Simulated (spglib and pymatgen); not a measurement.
Space group P6₃/mmc (No. 194); a = 5.507 Å, b = 5.507 Å, c = 4.273 Å, α = 90.00°, β = 90.00°, γ = 120.00°

```csv
atom,site,symmetry,x,y,z
Cu,6h,mm2,0.3115,0.1558,0.2500
Sn,2c,-6m2,0.3333,0.6667,0.2500
```

In the conventional cell, repeated periodically, the Cu atom at (0.3115, 0.1558, 0.2500) of the first cell is replaced by Sc; no atom relaxes.

Task: Give the symmetry of the changed crystal and its independent sites.

Result: Orthorhombic, point group mm2 (order 4, from 24), Pearson symbol oS16. Sites in one of the equivalent settings:

Space group Amm2 (No. 38); a = 4.273 Å, b = 5.507 Å, c = 9.538 Å, α = β = γ = 90.00°

```tsv
atom	site	symmetry	x	y	z
Cu	4d	m..	0.0000	0.2337	0.0779
Cu	4e	m..	0.5000	0.2663	0.4221
Sc	2b	mm2	0.5000	0.5000	0.6558
Cu	2a	mm2	0.0000	0.0000	0.8442
Sn	2b	mm2	0.5000	0.5000	0.1667
Sn	2a	mm2	0.0000	0.0000	0.3333
```

The structure is the DFT-relaxed one (GGA, GGA+U or r2SCAN) of Materials Project entry mp-13138. (spglib and pymatgen; tolerance 0.01 Å.)
